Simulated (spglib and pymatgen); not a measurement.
# SrHfO$_{3}$ in Cmcm

Space group Cmcm (No. 63); a = 8.1114 Å, b = 8.2005 Å, c = 8.1593 Å, α = 90.00°, β = 90.00°, γ = 90.00°

```
atom  site  symmetry       x       y       z
----  ----  --------  ------  ------  ------
Sr      4c       m2m  0.0000  0.0095  0.7500
Sr      4c       m2m  0.0000  0.4934  0.2500
Hf      8d        -1  0.2500  0.2500  0.0000
O       8g       ..m  0.2929  0.2534  0.2500
O       8f       m..  0.0000  0.2190  0.0419
O       8e       2..  0.2830  0.0000  0.0000
```

### Question
Describe the stacking of atomic layers parallel to (011) and the surface mesh of an ideal cut.

### Answer
Surface mesh 8.111 Å × 11.568 Å, angle 90.0°, area 93.83 Å². The stacking repeats (up to a lateral shift) every 2.892 Å. Layers (atoms within 0.1 Å grouped), per mesh:

```tsv
layer	height (Å)	atoms	formal charge	gap to next (Å)
1	0.02	O8	-16	1.02
2	1.04	O	-2	0.42
3	1.47	O2 Sr4 Hf4	+20	0.42
4	1.89	O	-2	1.02
```

With formal charges Sr +2, Hf +4, O -2: every repeat unit of whole layers carries a dipole, Tasker type III (polar); the ideal cut needs charge compensation.

The structure is the DFT-relaxed one (GGA, GGA+U or r2SCAN) of Materials Project entry mp-4673. Worked out with spglib and pymatgen to 0.01 Å.
